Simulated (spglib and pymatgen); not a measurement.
**LaGdB₁₂ structure problem**

```yaml
crystal:
  lattice:
    - [4.12713, 0.00000, 0.00000]
    - [0.00000, 4.12713, 0.00000]
    - [0.00000, 0.00000, 8.25431]
  atoms:
    - { symbol: La, position: [0.00000, 0.00000, 0.50000] }
    - { symbol: Gd, position: [0.00000, 0.00000, 0.00000] }
    - { symbol: B, position: [0.19943, 0.50000, 0.24784] }
    - { symbol: B, position: [0.80057, 0.50000, 0.75216] }
    - { symbol: B, position: [0.50000, 0.19943, 0.24784] }
    - { symbol: B, position: [0.50000, 0.80057, 0.75216] }
    - { symbol: B, position: [0.80057, 0.50000, 0.24784] }
    - { symbol: B, position: [0.19943, 0.50000, 0.75216] }
    - { symbol: B, position: [0.50000, 0.80057, 0.24784] }
    - { symbol: B, position: [0.50000, 0.19943, 0.75216] }
    - { symbol: B, position: [0.50000, 0.50000, 0.39922] }
    - { symbol: B, position: [0.50000, 0.50000, 0.60078] }
    - { symbol: B, position: [0.50000, 0.50000, 0.90125] }
    - { symbol: B, position: [0.50000, 0.50000, 0.09875] }
```

**Question.** Write the same structure as an XYZ file.

**Answer.** 
```xyz
14
Lattice="4.1271 0.0000 0.0000 0.0000 4.1271 0.0000 0.0000 0.0000 8.2543" Properties=species:S:1:pos:R:3 pbc="T T T"
La     0.0000     0.0000     4.1272
Gd     0.0000     0.0000     0.0000
B      0.8231     2.0636     2.0457
B      3.3041     2.0636     6.2086
B      2.0636     0.8231     2.0457
B      2.0636     3.3041     6.2086
B      3.3041     2.0636     2.0457
B      0.8231     2.0636     6.2086
B      2.0636     3.3041     2.0457
B      2.0636     0.8231     6.2086
B      2.0636     2.0636     3.2953
B      2.0636     2.0636     4.9590
B      2.0636     2.0636     7.4392
B      2.0636     2.0636     0.8151
```

Structure: Materials Project mp-1222806, relaxed with DFT. Analysis: spglib and pymatgen, 0.01 Å.
